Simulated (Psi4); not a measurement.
C₃H₈O, triplet, at the geometry of the source list (a higher spin typed on purpose: for a closed-shell molecule this is an excited state), with bond 10-3 at 1.6 times its length; BLYP/def2-SVP (Psi4 1.11).

Here is a job for Psi4.
```
memory 2 GB

molecule {
0 3
C    -1.07710000    0.68590000   -0.08530000
C    -0.00730000   -0.39510000   -0.24390000
C     1.37640000    0.13750000    0.10950000
O    -0.25900000   -1.49660000    0.61110000
H    -0.85500000    1.52940000   -0.73240000
H    -1.10320000    1.02880000    0.94600000
H    -2.05950000    0.29720000   -0.34890000
H    -0.00380000   -0.74310000   -1.29220000
H     1.38300000    0.47170000    1.14290000
H     2.55368000   -1.12698000   -0.06938000
H     1.63880000    0.96700000   -0.54030000
H    -1.14540000   -1.83010000    0.43590000
}

set {
  basis def2-svp
  reference uks
  dft_radial_scheme becke
}

energy('blyp')
print_variables()
```

Output, abridged:

```
   => Loading Basis Set <=

    Name: DEF2-SVP
    Role: ORBITAL
    Keyword: BASIS

         ---------------------------------------------------------
                                   SCF
               by Justin Turney, Rob Parrish, Andy Simmonett
                          and Daniel G. A. Smith
                              UKS Reference
         ---------------------------------------------------------

  ==> Geometry <==

    Molecular point group: c1
    Full point group: C1

    Geometry (in Angstrom), charge = 0, multiplicity = 3:

       Center              X                  Y                   Z               Mass
    ------------   -----------------  -----------------  -----------------  -----------------
         C           -1.073321859408     0.988939874588    -0.196462200091    12.000000000000
         C           -0.003521859408    -0.092060125412    -0.355062200091    12.000000000000
         C            1.380178140592     0.440539874588    -0.001662200091    12.000000000000
         O           -0.255221859408    -1.193560125412     0.499937799909    15.994914619570
         H           -0.851221859408     1.832439874588    -0.843562200091     1.007825032230
         H           -1.099421859408     1.331839874588     0.834837799909     1.007825032230
         H           -2.055721859408     0.600239874588    -0.460062200091     1.007825032230
         H           -0.000021859408    -0.440060125412    -1.403362200091     1.007825032230
         H            1.386778140592     0.774739874588     1.031737799909     1.007825032230
         H            2.557458140592    -0.823940125412    -0.180542200091     1.007825032230
         H            1.642578140592     1.270039874588    -0.651462200091     1.007825032230
         H           -1.141621859408    -1.527060125412     0.324737799909     1.007825032230

  Running in c1 symmetry.

  Rotational constants: A =      0.28881  B =      0.25942  C =      0.15609 [cm^-1]
  Rotational constants: A =   8658.38666  B =   7777.23375  C =   4679.54843 [MHz]
  Nuclear repulsion =  133.151028987564558

  Charge       = 0
  Multiplicity = 3
  Electrons    = 34
  Nalpha       = 18
  Nbeta        = 16

  ==> Algorithm <==

  SCF Algorithm Type is DF.
  DIIS enabled.
  MOM disabled.
  Fractional occupation disabled.
  Guess Type is SAD.
  Energy threshold   = 1.00e-06
  Density threshold  = 1.00e-06
  Integral threshold = 1.00e-12

  ==> Primary Basis <==

  Basis Set: DEF2-SVP
    Blend: DEF2-SVP
    Number of shells: 48
    Number of basis functions: 96
    Number of Cartesian functions: 100
    Spherical Harmonics?: true
    Max angular momentum: 2

  ==> DFT Potential <==

   => LibXC <=

    Version 7.1.2
    S. Lehtola, C. Steigemann, M. J. T. Oliveira, and M. A. L. Marques,  SoftwareX 7, 1–5 (2018) (10.1016/j.softx.2017.11.002)

   => Composite Functional: BLYP <=

    BLYP GGA Exchange-Correlation Functional

    P.J. Stephens et. al., J. Phys. Chem., 98, 11623-11627, 1994
    B. Miehlich et. al., Chem. Phys. Lett., 157(3), 200-206 1989

    Deriv               =              1
    GGA                 =           TRUE
    Meta                =          FALSE

    Exchange Hybrid     =          FALSE
    MP2 Hybrid          =          FALSE

   => Exchange Functionals <=

    1.0000     XC_GGA_X_B88

   => Correlation Functionals <=

    1.0000     XC_GGA_C_LYP

   => LibXC Density Thresholds  <==

    XC_GGA_C_LYP:  1.00E-14
    XC_GGA_X_B88:  1.00E-15

   => Molecular Quadrature <=

    Radial Scheme          =          BECKE
    Pruning Scheme         =           NONE
    Nuclear Scheme         =       TREUTLER

    Blocking Scheme        =         OCTREE
    BS radius alpha        =              1
    Pruning alpha          =              1
    Radial Points          =             75
    Spherical Points       =            302
    Total Points           =         227116
    Total Blocks           =           1707
    Max Points             =            256
[...]

   -------------------------
    Irrep   Nso     Nmo
   -------------------------
     A         96      96
   -------------------------
    Total      96      96
   -------------------------

  ==> Iterations <==

                           Total Energy        Delta E     RMS |[F,P]|

   @DF-UKS iter SAD:  -193.41869799042337   -1.93419e+02   0.00000e+00
   @DF-UKS iter   1:  -193.38434692196634    3.43511e-02   9.97442e-03 ADIIS/DIIS
   @DF-UKS iter   2:  -192.26556533713421    1.11878e+00   1.73796e-02 ADIIS/DIIS
   @DF-UKS iter   3:  -193.76594569724438   -1.50038e+00   4.54063e-03 ADIIS/DIIS
   @DF-UKS iter   4:  -193.86072280354873   -9.47771e-02   1.49134e-03 ADIIS/DIIS
   @DF-UKS iter   5:  -193.86958626334530   -8.86346e-03   7.96832e-04 ADIIS/DIIS
   @DF-UKS iter   6:  -193.87247181154021   -2.88555e-03   2.76468e-04 ADIIS/DIIS
   @DF-UKS iter   7:  -193.87273511507271   -2.63304e-04   1.15253e-04 ADIIS/DIIS
   @DF-UKS iter   8:  -193.87280166012445   -6.65451e-05   4.49048e-05 DIIS
   @DF-UKS iter   9:  -193.87281042465190   -8.76453e-06   1.14618e-05 DIIS
   @DF-UKS iter  10:  -193.87281106994126   -6.45289e-07   2.09905e-06 DIIS
   @DF-UKS iter  11:  -193.87281109860689   -2.86656e-08   4.83176e-07 DIIS
  Energy and wave function converged.

  ==> Post-Iterations <==

   Electrons on quadrature grid:
      Nalpha   =   17.9999915030 ; deviation = -8.497e-06
      Nbeta    =   15.9999919506 ; deviation = -8.049e-06
      Ntotal   =   33.9999834536 ; deviation = -1.655e-05

   @Spin Contamination Metric:   2.616655859E-03
   @S^2 Expected:                2.000000000E+00
   @S^2 Observed:                2.002616656E+00
   @S   Expected:                1.000000000E+00
   @S   Observed:                1.000000000E+00

    Orbital Energies [Eh]
    ---------------------

    Alpha Occupied:

[...]
    Alpha Virtual:

[...]
    Beta Occupied:

[...]
      16A     -0.218295

    Beta Virtual:

[...]
    Final Occupation by Irrep:
              A
    DOCC [    16 ]
    SOCC [     2 ]
    NA   [    18 ]
    NB   [    16 ]

  @DF-UKS Final Energy:  -193.87281109860689

   => Energetics <=

    Nuclear Repulsion Energy =            133.1510289875645583
    One-Electron Energy =                -525.5783603008746923
    Two-Electron Energy =                 226.2533332430692781
    DFT Exchange-Correlation Energy =     -27.6988130283660645
    Empirical Dispersion Energy =           0.0000000000000000
    VV10 Nonlocal Energy =                  0.0000000000000000
    Total Energy =                       -193.8728110986068884

  UHF NO Occupations:
  HONO-2 :   16  A 1.9993950
  HONO-1 :   17  A 1.0000000
  HONO-0 :   18  A 1.0000000
  LUNO+0 :   19  A 0.0006050
  LUNO+1 :   20  A 0.0002653
  LUNO+2 :   21  A 0.0002402
  LUNO+3 :   22  A 0.0001746

Computation Completed

Properties will be evaluated at   0.000000,   0.000000,   0.000000 [a0]

Properties computed using the SCF density matrix

 Multipole Moments:

 ------------------------------------------------------------------------------------
     Multipole            Electronic (a.u.)      Nuclear  (a.u.)        Total (a.u.)
 ------------------------------------------------------------------------------------

 L = 1.  Multiply by 2.5417464519 to convert [e a0] to [Debye]
 Dipole X            :         -1.3502550            0.4101401           -0.9401149
 Dipole Y            :         -2.3443498            2.8237719            0.4794221
 Dipole Z            :          0.9441830           -1.2610044           -0.3168215
 Magnitude           :                                                    1.1018337

 ------------------------------------------------------------------------------------

  Variable Map:
  ----------------------------------------------------------------------------
[...]
  Array Variable Map:
  ----------------------------------------------------------------------------
[...]
[...]
```
